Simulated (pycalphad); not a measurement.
Effect of Zn content in Al-Zn-Sn

CALPHAD calculation (pycalphad, COST 507 light-alloy database (1999)), 1 atm. The database dates from 1999; later assessments differ in places, in temperatures and in the compounds included. Amounts are mole fractions of atoms.

```tsv
alloy	liquidus (K)	first solid	solidus (K)	phases at 620 K
Al-0.8803Zn-1.685Sn (wt.%)	929	fcc	500	fcc 1.00, liquid under 0.01
Al-1.329Zn-1.68Sn (wt.%)	929	fcc	498	fcc 1.00, liquid under 0.01
Al-2.614Zn-1.667Sn (wt.%)	927	fcc	495	fcc 1.00, liquid under 0.01
Al-3.467Zn-1.659Sn (wt.%)	925	fcc	492	fcc 1.00, liquid under 0.01
```
